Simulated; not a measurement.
# Lattice dynamics of Mg2HN (built on the sites of a database entry of Ba2HN), part 2 of 3

How does Mg2HN (built on the sites of a database entry of Ba2HN) vibrate, and is this structure a minimum?

DFT PBEsol, scalar-relativistic, plane waves, PAW.

So far. Step 4 (Tight relaxation): The largest force component left is 0.23 meV/Å and the pressure is -0.002 GPa, within the tolerances set. The cell now holds 11.01 Å³/atom. The relaxed cell has a = 3.170, c = 15.173 Å (conventional setting).

The structure was built from a prototype and need not be the compound's stable phase.

## Step 5: Zone-centre response

The zone centre comes first: it holds the modes that light can see, as far as symmetry allows. The response to a homogeneous field gives the Born charges and the dielectric tensor, and its change with displacement the Raman tensors.

The input, input.yaml:

```yaml
crystal:
  lattice:
    - [1.5852170956, 0.9152238092, 5.0577676602]
    - [-1.5852170956, 0.9152238092, 5.0577676602]
    - [0.0, -1.8304527415, 5.0577667331]
  atoms:
    - { symbol: Mg, position: [0.2343292218, 0.2343292218, 0.2343292218] }
    - { symbol: Mg, position: [0.7656707782, 0.7656707782, 0.7656707782] }
    - { symbol: H, position: [0.0, 0.0, 0.0] }
    - { symbol: "N", position: [0.5, 0.5, 0.5] }
kpoints:
  mp_grid: { grid: [9, 9, 9] }
hamiltonian:
  xc: pbesol
scf:
  occupations: { method: fixed }
output:
  eigenvalues: true
phonons:
  method: dfpt
  dielectric: true
  rigid_motions: translations
  raman: true
```

Run with:

```
$ dft run input.yaml --threads 4 --pin off --max-ram 7168MiB --backend cpu --events-out ev --progress --plain --runs-dir out
```

Numbers of over 12 decimals in the logs are rounded to 6 here.

The program printed:

```text
[...]
Crystal: 4 atoms, lattice volume = 44.028 Å³
Basis set: ecut = 420 eV, 845 PW (Γ), exchange–correlation on 72×72×72 points (8 copies of the dense FFT grid, shifted against one another)
Bands: 17, of which v1, the nominal top of the filled ones, is band 13 counted from 1 (12 counted from 0)
Symmetry: 12 space group operations
k-points: 205 of 729 (irreducible under 2 space group operations, time reversal used)
[...]
SCF iter   1: F=—  HF=-4220.472908 eV  |F-HF|=—  |Δ(HF+E_count)|=         —  Δρ=7.68e-3  dr2=2.56e-2  ethr=1.77e-3  ⟨swp⟩=4.5  Hψ=14731  notcnv=0  defer=371
[...]
SCF iter   7: F=-4220.462632 eV  HF=-4220.462632 eV  |F-HF|=9.09e-13  |Δ(HF+E_count)|=   4.59e-9  Δρ=5.15e-7  dr2=5.82e-11  ethr=1.00e-12  ⟨swp⟩=6.2  Hψ=20873  notcnv=0
SCF 1 converged in 7 iterations: F = -4220.462632 eV  dr2 = 5.82e-11
[...]
NSCF: frozen V_eff on 10 k-points
DFPT response loops at Γ: preconditioner auto → Resta (q_TF=auto, 2.499 Å⁻¹)  ε∞=7.2 (no band partly filled); β = 1.00, the filter's whole step (`scf.mixing.beta` (0.50) is not read by the response loops at its default; to damp them type it under 1.00, their step now; it binds the ground state too); Broyden in place of MSR1
── the response to a field inside a basis, on 12×12×12 k-points: an SCF that follows is theirs, and a resumed run solves both again ──
Bands: 14, of which v1, the nominal top of the filled ones, is band 13 counted from 1 (12 counted from 0)
k-points: 182
[...]
Eigensolver: Dense (182 Hₖ)
SCF iter   1: F=—  HF=-4220.463145 eV  |F-HF|=—  |Δ(HF+E_count)|=         —  Δρ=2.83e-4  dr2=5.42e-6  ethr=1.00e-1
[...]
SCF iter   6: F=-4220.463151 eV  HF=-4220.463151 eV  |F-HF|=9.09e-13  |Δ(HF+E_count)|=  1.65e-10  Δρ=4.76e-8  dr2=4.29e-13  ethr=1.10e-12
SCF 1 converged in 6 iterations: F = -4220.463151 eV  dr2 = 4.29e-13
[...]
SCF converged after 7 iterations
Free energy (F): -4220.462632 eV
[...]
Internal energy: -4220.462632 eV  (E = F + TS)
E sigma→0 (E₀):  -4220.462632 eV
Fermi energy:    6.681872 eV
[...]
--- Band table (eV; the first three rows and the last of 205) ---
  k-point 0: bands = [... 9 lower, 0.8306, 3.2020, 6.6808, 6.6808, 12.6255, 12.7029, 15.3698, 18.7139]
  k-point 1: bands = [... 9 lower, 0.9679, 3.4047, 6.0790, 6.5709, 12.4373, 13.3323, 14.2854, 17.5848]
  k-point 2: bands = [... 9 lower, 1.3492, 3.9362, 4.9155, 6.3118, 11.8165, 11.9923, 14.5747, 16.4005]
  k-point 204: bands = [... 9 lower, -0.0965, 5.8472, 5.9400, 6.5703, 9.5968, 14.4351, 14.9462, 16.8830]
--- Phonons (Γ-DFPT): 6 representative perturbations + reference, on 205 of 729 k-points (Σ response iterations 20) ---
  k mesh reduced under 2 symmetry operations, with k and −k counted as one. Each operation leaves every solved perturbation unchanged. A smaller set is not considered because the run solves the response to a homogeneous field
  ASR residual: 3.686e-4 → 0.000e0 eV/Å²; symmetrization residual: 2.062e-4 eV/Å²
  ASR residual per site (eV/Å²): 9.75e-5 9.75e-5 3.69e-4 3.68e-4
  Γ frequencies (cm⁻¹): 0.00 0.00 0.00 290.75 290.75 325.95 325.95 415.41 448.93 527.63 527.63 814.00
  ε∞ (high-frequency dielectric tensor):
        5.446595     0.000000     0.000000
        0.000000     5.446595    -0.000000
        0.000000    -0.000000     6.480062
  ε⁰ (static dielectric tensor: ions relaxed, cell fixed):
       25.989898    -0.000000    -0.000000
       -0.000000    25.989898     0.000003
       -0.000000     0.000003    16.938057
  ε⁰ − ε∞ (ionic part):
       20.543303    -0.000000    -0.000000
       -0.000000    20.543303     0.000003
       -0.000000     0.000003    10.457995
  softest optical mode at Γ: 290.75 cm⁻¹; the repairs (sum rule, projections) moved no ω² at Γ by more than (27.69 cm⁻¹)²
  Born effective charges Z* (e; rows j = field, columns β = displacement):
    site 0:
         1.94450    0.00000    0.00000
         0.00000    1.94450    0.00000
         0.00000    0.00000    1.85723
    site 1:
         1.94450    0.00000    0.00000
         0.00000    1.94450    0.00000
        -0.00000    0.00000    1.85723
    site 2:
        -1.17539    0.00000    0.00000
         0.00000   -1.17539   -0.00000
         0.00000   -0.00000   -1.16863
    site 3:
        -2.71361    0.00000   -0.00000
         0.00000   -2.71361   -0.00000
        -0.00000   -0.00000   -2.54582
  Z* charge neutrality: 1.489e-3 e pre-enforcement
  solved inside a basis spanned on kpoints, on 12×12×12 k-points transformed towards the longest dipole: ε∞ is read to err by 1.9e-2, Z* by 1.1e-2 e (field_mesh: kpoints solves on kpoints); Z* is corrected for what the basis lacks
  Raman tensors (in the event stream and the table raman_tensors.tsv): an entry may err by 7.0e-1 Å², one of the second-order susceptibility by 4.8e-20 pm/V (basis, points and sum rule); their sum over the sites missed zero by 3.553e-15 Å² ahead of its enforcement
  optical modes at Γ without the LO–TO term, one row a degenerate level:
      ω (cm⁻¹)  modes    IR ((D/Å)²/amu)  static Raman (Å⁴/amu)  depolarisation
        290.75      2             0.0000                22.1204           0.750
        325.95      2            82.8585                 0.0000               —
        415.41      1            33.2998                 0.0000               —
        448.93      1             0.0000               666.4789           0.041
        527.63      2            18.9961                 0.0000               —
        814.00      1            15.1813                 0.0000               —
  optical modes at Γ + LO–TO along q̂ = [1.0000, 0.0000, 0.0000]:
      ω (cm⁻¹)  modes    IR ((D/Å)²/amu)  static Raman (Å⁴/amu)  depolarisation
        290.75      2             0.0000                22.1204           0.750
        325.95      1            41.4293                 0.0000               —
        415.41      1            33.2998                 0.0000               —
        448.93      1             0.0000               666.4789           0.041
        483.44      1             1.7300                 0.0000               —
        527.63      1             9.4980                 0.0000               —
        777.10      1            49.1973                 0.0000               —
        814.00      1            15.1813                 0.0000               —
  optical modes at Γ + LO–TO along q̂ = [0.0000, 1.0000, 0.0000]:
      ω (cm⁻¹)  modes    IR ((D/Å)²/amu)  static Raman (Å⁴/amu)  depolarisation
        290.75      2             0.0000                22.1204           0.750
        325.95      1            41.4293                 0.0000               —
        415.41      1            33.2998                 0.0000               —
        448.93      1             0.0000               666.4789           0.041
        483.44      1             1.7300                 0.0000               —
        527.63      1             9.4980                 0.0000               —
        777.10      1            49.1973                 0.0000               —
        814.00      1            15.1813                 0.0000               —
  optical modes at Γ + LO–TO along q̂ = [0.0000, 0.0000, 1.0000]:
      ω (cm⁻¹)  modes    IR ((D/Å)²/amu)  static Raman (Å⁴/amu)  depolarisation
        290.75      2             0.0000                22.1204           0.750
        325.95      2            82.8585                 0.0000               —
        448.93      1             0.0000               666.4789           0.041
        527.63      2            18.9961                 0.0000               —
        595.39      1            15.3454                 0.0000               —
        918.20      1            33.1358                 0.0000               —
```

Run time: 6.6 min. Hardware: 4 threads of Arm Neoverse N1, shared host; peak memory 1.7 GiB; 26 min of CPU time.

Reading the cycles: dr2 is the Hartree energy of the density residual (eV), the measure of convergence; HF is the Harris–Foulkes estimate of the energy, which meets the free energy F at convergence.

Numbers from this step:

```yaml
sum_rule_residual_before_enforcement: 3.69e-4 eV/Å²
miss_of_the_charge_sum_rule: 0.001489 e
estimated_error_of_the_dielectric_tensor: 0.01851
estimated_error_of_the_born_charges: 0.01135 e
point_group: -3m
highest_optical_mode_at_the_zone_centre_no_lo_to_term: 814 cm⁻¹
lowest_optical_zone_centre_mode: 290.8 cm⁻¹
mean_high_frequency_dielectric_constant: 5.791
largest_born_charge_third_of_the_trace: -2.658 e
mean_static_dielectric_constant: 22.97
top_of_the_zone_centre_spectrum_with_the_field: 918.2 cm⁻¹
```

Without the LO-TO term. Patterns of degenerate modes are one choice out of their space. The modes at Γ (shares of kinetic energy by element, %):

| mode | frequency (cm⁻¹) | symmetry | Mg % | H % | N % |
| --- | --- | --- | --- | --- | --- |
| 1 | 0.0 | acoustic | 76 | 2 | 22 |
| 2 | 0.0 | acoustic | 76 | 2 | 22 |
| 3 | 0.0 | acoustic | 76 | 2 | 22 |
| 4 | 290.8 | Eg | 100 | 0 | 0 |
| 5 | 290.8 | Eg | 100 | 0 | 0 |
| 6 | 325.9 | Eu | 4 | 94 | 1 |
| 7 | 325.9 | Eu | 4 | 94 | 1 |
| 8 | 415.4 | A2u | 23 | 12 | 65 |
| 9 | 448.9 | A1g | 100 | 0 | 0 |
| 10 | 527.6 | Eu | 19 | 4 | 76 |
| 11 | 527.6 | Eu | 19 | 4 | 76 |
| 12 | 814.0 | A2u | 0 | 87 | 13 |

Displacements in mode 4 (290.8 cm⁻¹), the largest set to 1:
```
Mg1  0.10  1.00  0.00
Mg2 -0.10 -1.00  0.00
H3   0.00  0.00  0.00
N4   0.00  0.00  0.00
```

Displacements in mode 9 (448.9 cm⁻¹), the largest set to 1:
```
Mg1  0.00  0.00 -1.00
Mg2  0.00  0.00  1.00
H3   0.00  0.00  0.00
N4   0.00  0.00  0.00
```

Optical modes at the zone centre, without and with the macroscopic field of the longitudinal modes; each column is sorted by frequency, so a row need not hold one and the same mode. Modes with and without the field, by row:

| rank among optical modes | no field (cm⁻¹) | q along (1, 0, 0) (cm⁻¹) | q along (0, 0, 1) (cm⁻¹) |
| --- | --- | --- | --- |
| 1 | 290.8 | 290.8 | 290.8 |
| 2 | 290.8 | 290.8 | 290.8 |
| 3 | 325.9 | 325.9 | 325.9 |
| 4 | 325.9 | 415.4 | 325.9 |
| 5 | 415.4 | 448.9 | 448.9 |
| 6 | 448.9 | 483.4 | 527.6 |
| 7 | 527.6 | 527.6 | 527.6 |
| 8 | 527.6 | 777.1 | 595.4 |
| 9 | 814 | 814 | 918.2 |

Born charge (rows field, columns displacement) (e), principal values of the symmetric part by kind of site:

| atom | atoms with these values | low | middle | high | mean |
| --- | --- | --- | --- | --- | --- |
| Mg1 | 2 | 1.86 | 1.94 | 1.94 | 1.92 |
| H3 | 1 | -1.18 | -1.18 | -1.17 | -1.17 |
| N4 | 1 | -2.71 | -2.71 | -2.55 | -2.66 |

In full for H3:

```
-1.18  0.00  0.00
 0.00 -1.18  0.00
 0.00  0.00 -1.17
```

High-frequency dielectric tensor:

```
5.45 0.00 0.00
0.00 5.45 0.00
0.00 0.00 6.48
```

Static dielectric tensor (ions relaxed, fixed cell):

```
25.99  0.00  0.00
 0.00 25.99  0.00
 0.00  0.00 16.94
```

Transverse modes. Infrared lines, with heights relative to the strongest:

| position (cm⁻¹) | label | relative intensity |
| --- | --- | --- |
| 291 | Eg | 0.0 |
| 326 | Eu | 100 |
| 415 | A2u | 40 |
| 449 | A1g | 0.0 |
| 528 | Eu | 23 |
| 814 | A2u | 18 |

Activity x (w_L - w)^4 (n + 1)/w, 532 nm, 300 K; the tensors are static ones, while 532 nm light lies above the computed direct gap, where resonance would change the heights; modes without the macroscopic field alone. Raman lines, with heights relative to the strongest:

| position (cm⁻¹) | label | relative intensity |
| --- | --- | --- |
| 291 | Eg | 6.2 |
| 326 | Eu | 0.0 |
| 415 | A2u | 0.0 |
| 449 | A1g | 100 |
| 528 | Eu | 0.0 |
| 814 | A2u | 0.0 |

Before it was imposed, the acoustic sum rule was missed by 3.7e-4 eV/Å² and the charge sum rule by 0.0015 e. Small misses are needed for a sound result but don't prove that mesh and cutoff are converged. The lowest optical mode is real, 291 cm⁻¹.

(Continued in part 3 of 3.)

[Logs are printed without paths, hosts, clocks, repeated set-up lines and the standing remarks that a program may print on its own settings, such as how far it seeks lower states.]

[Hosts, paths, dates, database ids (printed as entryN), source tags and the programs' standing remarks are cut or masked in the printed files.]
